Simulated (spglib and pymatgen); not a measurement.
## Hf2CuSb3: one structure

The cell below is in an arbitrary setting: basis, origin, orientation and order of atoms are not standard.

```cif
data_CuHf2Sb3
_chemical_formula_sum 'Cu1 Hf2 Sb3'
_space_group_name_H-M_alt 'P 1'
_space_group_IT_number 1
_cell_length_a 9.43528
_cell_length_b 9.43528
_cell_length_c 10.21476
_cell_angle_alpha 157.472
_cell_angle_beta 157.472
_cell_angle_gamma 34.111
loop_
_space_group_symop_operation_xyz
  'x, y, z'
loop_
_atom_site_label
_atom_site_type_symbol
_atom_site_fract_x
_atom_site_fract_y
_atom_site_fract_z
_atom_site_occupancy
Cu1 Cu 0.86877 0.44941 0.13654 1
Hf1 Hf 0.60600 0.68664 0.37377 1
Hf2 Hf 0.63154 0.71218 0.89931 1
Sb1 Sb 0.36877 0.94941 0.13654 1
Sb2 Sb 0.99137 0.07201 0.25914 1
Sb3 Sb 0.24617 0.32681 0.01394 1
```

Question: Find the space group, the conventional cell and the occupied Wyckoff positions.

Answer: Tetragonal, point group -42m, Pearson symbol tP6; the primitive cell holds 6 atoms. Sites, in one of the equivalent choices of origin:

Space group P-4m2 (No. 115); a = b = 3.9137 Å, c = 8.5853 Å, α = β = γ = 90.00°

```csv
atom,site,symmetry,x,y,z
Hf,2g,2mm.,0.5000,0.0000,0.2628
Cu,1a,-4m2,0.0000,0.0000,0.0000
Sb,1b,-4m2,0.5000,0.5000,0.0000
Sb,2g,2mm.,0.0000,0.5000,0.3774
```

The structure is the DFT-relaxed one (GGA, GGA+U or r2SCAN) of Materials Project entry mp-19928. By spglib and pymatgen, symprec 0.01 Å.
